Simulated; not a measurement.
**Habitual settings against a tight run: ZnCo3 (P1, 4 atoms in the cell)**

Self-consistent single point.

```xyz
4
Lattice="0.0000 2.8446 2.8446 2.8446 0.0000 2.8446 2.8446 2.8446 0.0000" Properties=species:S:1:pos:R:3 pbc="T T T"
Zn    -0.0294     0.0234     0.0120
Co     1.4227     1.4951     1.4804
Co     4.2435     4.2034     4.2482
Co     2.8971     2.8120     2.7933
```
Moments meant for the start (each program seeds them in its own way; μB, in the order of the atoms Zn Co Co Co): 0.0 3.0 3.0 3.0.

Computed with PBEsol, default PAW files made with PBE (plane waves).

Base settings: basis.ecutwfc = 420 eV; kpoints.mp_grid.grid = 7 7 7; hamiltonian.xc = pbesol; hamiltonian.pseudopotentials = {kind: paw} (the program's default PAW files); magnetization.spin_polarized = true; scf.occupations.method = methfessel_paxton; scf.occupations.width = 0.1 eV.

Tight run (finer mesh or higher cutoff; not a proven limit): basis.ecutwfc: 420 eV → 590 eV; kpoints.mp_grid.grid: 7 7 7 → 10 10 10; scf.convergence.dr2_threshold: default (1e-07 eV) → 1e-09 eV. It gave Fermi level (on the code's own zero) 16.73 eV; pressure -7.51 GPa; largest force (vector length) 0.703 eV/Å; size of the cell's spin moment 4.49 μB.

Quick runs, as changes from the base:
- A: the base itself
- B: basis.ecutwfc: 420 eV → 210 eV; kpoints.mp_grid.grid: 7 7 7 → 4 4 4; hamiltonian.xc: pbesol → lda; scf.occupations.width: 0.1 eV → 0.2 eV; kpoints.mp_grid.shift: default → 0.5 0.5 0.5 [LDA (PW92)]

† marks runs with another functional, U, potentials or spin treatment: their distance from the tight run is not a convergence error alone.

The count of work is k-points × plane waves × bands × iterations; it is no time. 

Pressures in the table are the program's without its Pulay estimate, at a fixed set of plane waves; the tight run's value above holds the estimate.

The starting cell comes from a database of computed structures (which also holds hypothetical and non-ambient phases and stackings), without a prior relaxation at this level. Its atoms were displaced at random from the sites of space group no. 225. The magnetic order is the one reached from the typed start; others were not searched systematically. In the base run, with a pressure of about -7 GPa the cell is away from its equilibrium volume at this level.

| run | pressure less tight (GPa) | largest miss in a force vector (eV/Å) | size of the net moment less tight (μB/atom) | count of work / tight |
|---|---|---|---|---|
| A | -0.10 | 0.031 | 0.00 | 0.15 |
| B† | -823.90 | 1.238 | -0.16 | 0.012 |

Left out of this page: 4 runs of the series outside the window shown, repeating another row's setting, or not comparable.

Keys are those of the program.
